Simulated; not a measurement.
Breaking a bond: C10H12Mo, singlet. The C2–H23 bond (C2 also carries C, C, Mo; H23 carries nothing else) is pulled apart rigidly from the PBE0/def2-SVP, def2 effective core potentials past Kr optimised geometry.

- RKS-PBE0 = restricted PBE0/def2-SVP, def2 effective core potentials past Kr
- RKS-PBE = restricted PBE/def2-SVP, def2 effective core potentials past Kr run with an electronic-structure code
- RKS-CAM-B3LYP = restricted CAM-B3LYP/def2-SVP, def2 effective core potentials past Kr
- UKS-PBE0 = unrestricted PBE0/def2-SVP, def2 effective core potentials past Kr

Energies relative to the lowest point of each curve near equilibrium, in kJ/mol:

```json
[
 {"R / Å": "0.89", "RKS-PBE0": "103.3", "RKS-PBE": "107.6", "RKS-CAM-B3LYP": "101.9"},
 {"R / Å": "1.01", "RKS-PBE0": "12.5", "RKS-PBE": "14.5", "RKS-CAM-B3LYP": "12.1"},
 {"R / Å": "1.06", "RKS-PBE0": "1.4", "RKS-PBE": "2.2", "RKS-CAM-B3LYP": "1.3"},
 {"R / Å": "1.09", "RKS-PBE0": "0.0", "RKS-PBE": "0.0", "RKS-CAM-B3LYP": "0.0"},
 {"R / Å": "1.13", "RKS-PBE0": "2.9", "RKS-PBE": "1.8", "RKS-CAM-B3LYP": "3.0"},
 {"R / Å": "1.23", "RKS-PBE0": "27.6", "RKS-PBE": "23.5", "RKS-CAM-B3LYP": "27.9"},
 {"R / Å": "1.43", "RKS-PBE0": "115.6", "RKS-PBE": "104.3", "RKS-CAM-B3LYP": "116.0"},
 {"R / Å": "1.60", "RKS-PBE0": "201.7", "RKS-PBE": "183.4", "RKS-CAM-B3LYP": "202.7"},
 {"R / Å": "1.80", "RKS-PBE0": "297.7", "RKS-PBE": "270.0", "RKS-CAM-B3LYP": "300.5"},
 {"R / Å": "2.02", "RKS-PBE0": "387.8", "RKS-PBE": "348.2", "RKS-CAM-B3LYP": "394.3"},
 {"R / Å": "2.68", "RKS-PBE0": "555.7", "RKS-PBE": "484.4", "RKS-CAM-B3LYP": "581.0"},
 {"R / Å": "3.18", "RKS-PBE0": "617.0", "RKS-PBE": "531.5", "RKS-CAM-B3LYP": "655.8"}
]
```

Problem. Estimate the UKS-PBE0 values at these points.

Solution. 0.89: 103.3; 1.01: 12.5; 1.06: 1.4; 1.09: 0.0; 1.13: 2.9; 1.23: 27.6; 1.43: 115.6; 1.60: 201.7; 1.80: 297.7; 2.02: 387.1; 2.68: 476.7; 3.18: 485.8 (kJ/mol).

The restricted form behind RKS-PBE0, RKS-PBE, RKS-CAM-B3LYP keeps the bonding electrons paired and can't separate into open-shell fragments. The unrestricted determinant behind UKS-PBE0 is spin-contaminated at 2.02 to 3.18 Å (<S²> up to 1.0, against 0.00 for a pure singlet).
